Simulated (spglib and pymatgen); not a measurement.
Data:

```
CELL_PARAMETERS angstrom
      0.00000     5.24678     5.24678
      5.24678     0.00000     5.24678
      5.24678     5.24678     0.00000
ATOMIC_POSITIONS crystal
  Cs 0.75000 0.75000 0.75000
  Cs 0.25000 0.25000 0.25000
  Li 0.50000 0.50000 0.50000
  In 0.00000 0.00000 0.00000
  Cl 0.75561 0.24439 0.24439
  Cl 0.24439 0.75561 0.75561
  Cl 0.24439 0.75561 0.24439
  Cl 0.75561 0.24439 0.75561
  Cl 0.24439 0.24439 0.75561
  Cl 0.75561 0.75561 0.24439
```

Determine the space group and list the independent atoms.

Cubic, point group m-3m, Pearson symbol cF40; the primitive cell holds 10 atoms. Sites, in one of the equivalent choices of origin:

Space group Fm-3m (No. 225); a = b = c = 10.494 Å, α = β = γ = 90.00°

```json
[
 {"atom": "Cs", "site": "8c", "symmetry": "-43m", "x": "0.2500", "y": "0.2500", "z": "0.2500"},
 {"atom": "Li", "site": "4b", "symmetry": "m-3m", "x": "0.5000", "y": "0.5000", "z": "0.5000"},
 {"atom": "In", "site": "4a", "symmetry": "m-3m", "x": "0.0000", "y": "0.0000", "z": "0.0000"},
 {"atom": "Cl", "site": "24e", "symmetry": "4m.m", "x": "0.0000", "y": "0.0000", "z": "0.2444"}
]
```

Structure: Materials Project mp-1113017, relaxed with DFT. (spglib and pymatgen; tolerance 0.01 Å.)
